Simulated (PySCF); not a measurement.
Gas-phase reaction: GaH3 = GaH + H2

Energies from PySCF, thermal terms from the rigid-rotor harmonic-oscillator model, ideal gas at 1 bar. † marks an energy on the PBE0/def2-TZVP geometry and frequencies; other levels use their own. MP2 and CCSD(T) freeze the core. All species are closed-shell singlets. Ga: all electrons, no relativistic terms. GaH3, GaH: computed as isolated molecules; such fragments, hydroxides, amides, oligomers or adducts are transient or little studied in the gas. MP2 isn't extrapolated to the basis-set limit. CCSD(T) isn't extrapolated to the basis-set limit.

```json
[
 {"level": "CCSD(T)/def2-SVP†", "ΔH°(298 K), kJ": "82"},
 {"level": "CCSD(T)/def2-TZVPP†", "ΔH°(298 K), kJ": "___"},
 {"level": "HF/def2-TZVP†", "ΔH°(298 K), kJ": "___"},
 {"level": "MP2/def2-TZVPP†", "ΔH°(298 K), kJ": "___"},
 {"level": "PBE/def2-SVP", "ΔH°(298 K), kJ": "79"},
 {"level": "PBE0/def2-QZVP†", "ΔH°(298 K), kJ": "84"},
 {"level": "PBE0/def2-TZVP", "ΔH°(298 K), kJ": "83"},
 {"level": "ωB97M-V/def2-TZVP†", "ΔH°(298 K), kJ": "___"},
 {"level": "ωB97X-V/def2-TZVP†", "ΔH°(298 K), kJ": "91"}
]
```

Task: Some entries are withheld; supply them.

Result: 
- CCSD(T)/def2-TZVPP†, ΔH°(298 K), kJ: 84
- HF/def2-TZVP†, ΔH°(298 K), kJ: 76
- MP2/def2-TZVPP†, ΔH°(298 K), kJ: 94
- ωB97M-V/def2-TZVP†, ΔH°(298 K), kJ: 76
